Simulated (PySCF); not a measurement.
CH6O2Si2, SMILES C(=O)(O)[SiH2][SiH3].

Coordinates come from a ωB97X-D3(BJ)/def2-SVP optimisation. One conformer was computed; it need not be the lowest.

Two levels are set side by side: TDA-PBE/def2-SVPD (PySCF) and TDA-CAM-B3LYP/def2-SVPD (PySCF). Vertical, same geometry. The lowest singlet is HOMO→LUMO 99 % with PBE and HOMO→LUMO 83 % with the other functional; states are paired by order. Differences are taken from unrounded values.

| quantity | TDA-CAM-B3LYP |
|---|---|
| lowest singlet excitation (eV) | 5.06 |
| lowest triplet excitation (TDA) (eV) | 4.39 |
| first bright state (f over 0.05) (eV) | 7.27 |
| its oscillator strength | 0.10 |

**Question.** What does TDA-PBE give, and how far is it from TDA-CAM-B3LYP? (An estimate is asked for; the answer gives what the named calculation found.)

**Answer.** 
```csv
quantity,TDA-PBE,TDA-PBE minus TDA-CAM-B3LYP
lowest singlet excitation (eV),4.70,-0.36
lowest triplet excitation (TDA) (eV),4.10,-0.28
first bright state (f over 0.05) (eV),6.44,-0.84
its oscillator strength,0.06,-0.05
```

Functionals without exact exchange tend to place singlet excitations lower, as here. Differences between two approximate levels are no errors against the true value.

Rough cost on one machine, each run with all the roots and properties that it gave: TDA-CAM-B3LYP against TDA-PBE about 4 times.
